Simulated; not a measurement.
This triplet lies 0.14 eV below the relaxed singlet at the level composite: frozen-core CCSD(T) with HF/cc-pVQZ and the correlation energy extrapolated as X^-3 from cc-pVTZ and cc-pVQZ, plus CCSDT(Q) minus CCSD(T) in cc-pVDZ // PBE0-D3(BJ)/def2-TZVP.

Computed with PBE0-D3(BJ)/def2-TZVP. No frequencies were computed at this level.

Input for the program:
```yaml
crystal:
  periodic: [false, false, false]
  atoms:
    - { symbol: C, position_ang: [0.965087, 0.402128, -0.066637] }
    - { symbol: C, position_ang: [-0.419618, 0.009458, -0.006569] }
    - { symbol: H, position_ang: [1.881031, -0.131003, 0.047083] }
    - { symbol: H, position_ang: [-0.667269, -0.750286, -0.763845] }
    - { symbol: H, position_ang: [-1.067506, 0.870361, -0.188361] }
    - { symbol: H, position_ang: [-0.691725, -0.400657, 0.978329] }
basis:
  gaussian: { orbitals: def2-tzvp }
hamiltonian:
  xc: pbe0
  dispersion: d3bj
relax:
  max_steps: 150
magnetization:
  spin_polarized: true
  initial_magnetization: 2
```

Output:

```
Functional definition: PBE0
536 factors; their error is unknown
mean field evaluation 1: about -2129.1359 eV, gradient 3.0e1 eV
mean field evaluation 2: about -2128.7934 eV, gradient 3.0e1 eV
mean field evaluation 4: about -2133.4979 eV, gradient 4.2e-1 eV
mean field evaluation 8: about -2133.4918 eV, gradient 2.5e-1 eV
mean field evaluation 16: about -2133.4920 eV, gradient 4.4e-5 eV
mean field -2133.49196958 eV, -78.4043837494 hartree, gradient 4.4e-5 eV, S^2 2.007528; 0 other end points of the search recorded, 0 dependent functions left out
reference -2133.49199509 eV, -78.4043846867 hartree; 9, 7 occupied and 77, 79 virtual orbitals, 536 factors
relax step   1: F+E_penalty+E_count = -2133.54148413 eV  Δ(F+E_penalty+E_count) = +0.000e0 eV  max|allowed force component| = 5.464e-1 eV/Å  Δτ_max = 0.0000 Å  (26 SCF iters, accepted)
these checks for a lower state are left out or cut short: starts, cluster_reference, orbital_swaps, neighbouring_geometries, increment
536 factors; their error is unknown
mean field -2133.50187484 eV, -78.4047477608 hartree, gradient 1.7e-5 eV, S^2 2.007669; 0 other end points of the search recorded, 0 dependent functions left out
reference -2133.50190035 eV, -78.4047486984 hartree; 9, 7 occupied and 77, 79 virtual orbitals, 536 factors
relax step   2: F+E_penalty+E_count = -2133.55129021 eV  Δ(F+E_penalty+E_count) = -9.806e-3 eV  max|allowed force component| = 1.866e-1 eV/Å  Δτ_max = 0.0231 Å  (31 SCF iters, accepted)
these checks for a lower state are left out or cut short: starts, cluster_reference, orbital_swaps, neighbouring_geometries, increment
536 factors; their error is unknown
mean field -2133.50280273 eV, -78.4047818603 hartree, gradient 1.7e-5 eV, S^2 2.007715; 0 other end points of the search recorded, 0 dependent functions left out
reference -2133.50282824 eV, -78.4047827975 hartree; 9, 7 occupied and 77, 79 virtual orbitals, 536 factors
relax step   3: F+E_penalty+E_count = -2133.55218120 eV  Δ(F+E_penalty+E_count) = -8.910e-4 eV  max|allowed force component| = 4.267e-2 eV/Å  Δτ_max = 0.0086 Å  (30 SCF iters, accepted)
these checks for a lower state are left out or cut short: starts, cluster_reference, orbital_swaps, neighbouring_geometries, increment
536 factors; their error is unknown
mean field evaluation 32: about -2133.5098 eV, gradient 2.1e-4 eV
mean field -2133.50283075 eV, -78.4047828900 hartree, gradient 1.7e-5 eV, S^2 2.007708; 0 other end points of the search recorded, 0 dependent functions left out
reference -2133.50285625 eV, -78.4047838270 hartree; 9, 7 occupied and 77, 79 virtual orbitals, 536 factors
relax step   4: F+E_penalty+E_count = -2133.55220916 eV  Δ(F+E_penalty+E_count) = -2.796e-5 eV  max|allowed force component| = 1.097e-2 eV/Å  Δτ_max = 0.0019 Å  (31 SCF iters, accepted)
these checks for a lower state are left out or cut short: starts, cluster_reference, orbital_swaps, neighbouring_geometries, increment
536 factors; their error is unknown
mean field -2133.50283599 eV, -78.4047830824 hartree, gradient 1.4e-5 eV, S^2 2.007712; 0 other end points of the search recorded, 0 dependent functions left out
reference -2133.50286149 eV, -78.4047840194 hartree; 9, 7 occupied and 77, 79 virtual orbitals, 536 factors
relax step   5: F+E_penalty+E_count = -2133.55221393 eV  Δ(F+E_penalty+E_count) = -4.777e-6 eV  max|allowed force component| = 3.308e-4 eV/Å  Δτ_max = 0.0007 Å  (22 SCF iters, accepted)
536 factors; their error is unknown
mean field -2133.50283599 eV, -78.4047830824 hartree, gradient 1.4e-5 eV, S^2 2.007712; 1 other end points of the search recorded, 0 dependent functions left out
reference -2133.50286149 eV, -78.4047840194 hartree; 9, 7 occupied and 77, 79 virtual orbitals, 536 factors
Total energy: -2133.55223943 eV, -78.4065986254 hartree
Atom 0 at     0.975501     0.398289    -0.067571 Å, force    -0.000078     0.000123    -0.000073 eV/Å
Atom 1 at    -0.427289     0.009629    -0.007162 Å, force     0.000127    -0.000169     0.000031 eV/Å
Atom 2 at     1.912792    -0.127657     0.049002 Å, force     0.000082    -0.000162     0.000090 eV/Å
Atom 3 at    -0.679733    -0.749197    -0.761760 Å, force     0.000058    -0.000089    -0.000027 eV/Å
Atom 4 at    -1.079771     0.869804    -0.187828 Å, force    -0.000301     0.000331    -0.000025 eV/Å
Atom 5 at    -0.701499    -0.400868     0.975320 Å, force     0.000112    -0.000035     0.000004 eV/Å
Dipole moment:    -0.114283    -0.151344     0.028816 e Å
```

Cost: roughly 7 core-seconds.
